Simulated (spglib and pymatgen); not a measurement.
Simulated powder pattern, Co Kα, λ = 1.79026 Å (kinematic, ideal powder, no thermal factors, no anomalous dispersion; the 14 strongest lines at most, above 1 %, up to 2θ = 90°):

| 2θ (°) | I/Imax (%) |
|---|---|
| 26.58 | 11 |
| 37.95 | 19 |
| 46.93 | 100 |
| 54.75 | 54 |
| 61.87 | 5.4 |
| 68.55 | 7.0 |
| 81.12 | 33 |
| 87.22 | 3.1 |

Q: Pick the candidate that matches the pattern.
A) Tm4Mn4Sn7, I4/mmm (No. 139), a = b = 14.9621 Å, c = 5.8136 Å, α = β = γ = 90.00°
B) Mn2SnTe4, Pnma (No. 62), a = 13.8722 Å, b = 8.2049 Å, c = 7.3413 Å, α = β = γ = 90.00°
C) MnCu4Sn, F-43m (No. 216), a = b = c = 6.9935 Å, α = β = γ = 90.00°
D) Mn3SnC, Pm-3m (No. 221), a = b = c = 3.8935 Å, α = β = γ = 90.00°

A: D, Mn3SnC, Pm-3m (No. 221), a = b = c = 3.8935 Å, α = β = γ = 90.00°

Other candidates: Mn2SnTe4, DFT-relaxed, Materials Project mp-1192988; Tm4Mn4Sn7, DFT-relaxed, Materials Project mp-570163; MnCu4Sn, DFT-relaxed, Materials Project mp-1072398.

Structure: Materials Project mp-20860, relaxed with DFT. Worked out with spglib and pymatgen to 0.01 Å.
